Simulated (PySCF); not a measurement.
Gas-phase reaction: 2 GaH + GaCl₃ + 2 H₂ ⇌ 3 GaH₂Cl

Energies from PySCF (xtb for GFN2), thermal terms from the rigid-rotor harmonic-oscillator model, ideal gas at 1 bar. † marks an energy on the PBE0/def2-TZVP geometry and frequencies; other levels use their own. All species are closed-shell singlets. Ga: all electrons, no relativistic terms. GaH, GaH₂Cl: computed as isolated molecules; such fragments, hydroxides, amides, oligomers or adducts are transient or little studied in the gas.

ωB97M-V/def2-TZVP† gives ΔH°(298 K) = -193 kJ.

**Question.** What do GFN2-xTB, LDA/def2-TZVP†, PBE/def2-TZVP† give?

**Answer.** GFN2-xTB: -147 kJ; LDA/def2-TZVP†: -261 kJ; PBE/def2-TZVP†: -188 kJ. For scale, ΔH°(298 K) is -193 kJ at this level, -222 kJ at ωB97X-V/def2-TZVP†, and runs from -261 to -139 kJ over the 20 levels computed.
